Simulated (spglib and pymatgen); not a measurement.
Space group Pnnm (No. 58); a = 11.612 Å, b = 15.162 Å, c = 4.093 Å, α = 90.00°, β = 90.00°, γ = 90.00°

```tsv
atom	site	symmetry	x	y	z
In	4g	..m	0.4055	0.3597	0.0000
In	4g	..m	0.2470	0.7393	0.0000
In	4g	..m	0.1916	0.0085	0.0000
In	4g	..m	0.0867	0.3775	0.0000
Se	4g	..m	0.0847	0.1764	0.0000
Se	4g	..m	0.1532	0.5687	0.0000
```

**Question.** Compute the powder pattern for Ag Kα radiation (λ = 0.560885 Å).

**Answer.** Simulated powder pattern, Ag Kα, λ = 0.560885 Å (kinematic, ideal powder, no thermal factors, no anomalous dispersion; the 30 strongest lines at most, above 1 %, up to 2θ = 30°):

```tsv
2θ (°)	d (Å)	I/Imax (%)	hkl
5.54	5.806	11	(200)
8.33	3.860	25	(101)
9.33	3.447	21	(320)
9.85	3.267	13	(211)
10.12	3.181	29	(031)
10.14	3.174	53	(240)
10.49	3.068	20	(131)
10.52	3.060	17	(221)
10.97	2.934	13	(150)
11.45	2.812	13	(301)
11.64	2.765	100	(311)
12.21	2.637	17	(321)
13.04	2.469	19	(160)
13.22	2.437	27	(051)
13.51	2.385	40	(151)
13.77	2.339	11	(411)
13.98	2.305	22	(440)
15.63	2.062	9.6	(351)
15.75	2.046	37	(002)
16.05	2.008	11	(441)
17.20	1.875	27	(531)+(620)
17.75	1.818	15	(271)
18.77	1.720	20	(242)
20.51	1.576	10	(162)
21.12	1.530	13	(442)
21.98	1.471	12	(731)+(362)
23.41	1.383	10	(622)
25.27	1.282	11	(313)
26.44	1.226	11	(911)
27.93	1.162	9.4	(3 10 2)
```

Coordinates from mp-627397 of the Materials Project (computed, not measured). Analysis: spglib and pymatgen, 0.01 Å.
